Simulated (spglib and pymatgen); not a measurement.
# Zn(CuO2)2: one structure

Data:

```cif
data_Cu4O8Zn2
_chemical_formula_sum 'Zn2 Cu4 O8'
_space_group_name_H-M_alt 'P 1'
_space_group_IT_number 1
_cell_length_a 6.44709
_cell_length_b 6.44709
_cell_length_c 6.44709
_cell_angle_alpha 130.282
_cell_angle_beta 130.282
_cell_angle_gamma 72.957
loop_
_space_group_symop_operation_xyz
  'x, y, z'
loop_
_atom_site_label
_atom_site_type_symbol
_atom_site_fract_x
_atom_site_fract_y
_atom_site_fract_z
_atom_site_occupancy
Zn1 Zn 0.00000 0.00000 0.00000 1
Zn2 Zn 0.75000 0.25000 0.50000 1
Cu1 Cu 0.37500 0.62500 0.25000 1
Cu2 Cu 0.37500 0.62500 0.75000 1
Cu3 Cu 0.37500 0.12500 0.75000 1
Cu4 Cu 0.87500 0.62500 0.25000 1
O1 O 0.14685 0.37438 0.77247 1
O2 O 0.12438 0.85191 0.72753 1
O3 O 0.60191 0.37438 0.22753 1
O4 O 0.12438 0.39685 0.27247 1
O5 O 0.60315 0.87562 0.72753 1
O6 O 0.62562 0.85315 0.22753 1
O7 O 0.14809 0.87562 0.27247 1
O8 O 0.62562 0.39809 0.77247 1
```

Problem. What is the symmetry of this crystal? Give space group, standard cell and sites.

Solution. Tetragonal, point group 4/mmm, Pearson symbol tI28; the primitive cell holds 14 atoms. Sites, in one of the equivalent choices of origin:

Space group I4₁/amd, origin choice 1 (No. 141); a = b = 5.421 Å, c = 10.368 Å, α = β = γ = 90.00°

```csv
atom,site,symmetry,x,y,z
Zn,4a,-4m2,0.0000,0.0000,0.0000
Cu,8d,.2/m.,0.2500,0.0000,0.3750
O,16h,.m.,0.2725,0.0000,0.1244
```

The structure is the DFT-relaxed one (GGA, GGA+U or r2SCAN) of Materials Project entry mp-1047156. By spglib and pymatgen, symprec 0.01 Å.
